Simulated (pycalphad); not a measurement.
CALPHAD calculation (pycalphad, COST 507 light-alloy database (1999)), 1 atm. These are 1990s assessments: newer ones move some temperatures and phases. Phase fractions are per mole of atoms.

Q: Give the equilibrium state of Al-21.5Mn (at.%) at 427 °C.

A: 
```
T = 700.00 K, P = 101325 Pa, N = 1 mol of atoms
G = -42060 J/mol, H = -9726 J/mol, S = 46.19 J/(mol K)  (SER reference)
chemical potentials (J/mol): Al -31562, Mn -80392
phase             fraction      x(Al)      x(Mn)
AL4MN               0.7750     0.8000     0.2000
AL11MN4             0.2250     0.7333     0.2667
```

Q: Give the equilibrium state of Al-21.5Mn (at.%) at 952 °C.

A: AL11MN4, fraction 0.542, with 26.7 Mn at.%; liquid, fraction 0.458, with 15.4 Mn at.%.

Database names, with the compositions (at.%) that they take in these runs: AL11MN4: Al 73 Mn 27; AL4MN: Al 80 Mn 20.
